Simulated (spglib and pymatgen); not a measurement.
Hf(MoO$_{4}$)$_{2}$: one structure

```cif
data_Hf4Mo8O32
_chemical_formula_sum 'Hf4 Mo8 O32'
_space_group_name_H-M_alt 'C2/c'
_space_group_IT_number 15
_space_group_name_Hall '-C 2yc'
_cell_length_a 11.47543
_cell_length_b 8.09010
_cell_length_c 7.55904
_cell_angle_alpha 90.000
_cell_angle_beta 122.308
_cell_angle_gamma 90.000
loop_
_atom_site_label
_atom_site_type_symbol
_atom_site_symmetry_multiplicity
_atom_site_Wyckoff_symbol
_atom_site_fract_x
_atom_site_fract_y
_atom_site_fract_z
_atom_site_occupancy
Hf1 Hf 4 e 0.00000 0.02050 0.25000 1
Mo1 Mo 8 f 0.28465 0.22226 0.24180 1
O1 O 8 f 0.14608 0.19860 0.28780 1
O2 O 8 f 0.34517 0.34116 0.06226 1
O3 O 8 f 0.37466 0.04139 0.33461 1
O4 O 8 f 0.09210 0.11194 0.57771 1
```

**Question.** With the formal charges Hf +4, Mo +6, O -2, give the electrostatic site potentials and the Ewald energy per formula unit.

**Answer.** Ewald energy -648.56 eV per Hf(MoO4)2 (-62576 kJ/mol). Potentials: Hf (4e) -42.39 V, Mo (8f) -58.88 V, O (8f at 0.146, 0.199, 0.288) 25.41 V, O (8f at 0.345, 0.341, 0.062) 30.40 V, O (8f at 0.375, 0.041, 0.335) 23.50 V, O (8f at 0.092, 0.112, 0.578) 25.93 V (zero of potential: the cell average). This is the point-charge term alone, without repulsion, polarisation or covalency.

Structure: Materials Project mp-559188, relaxed with DFT. Worked out with spglib and pymatgen to 0.01 Å.
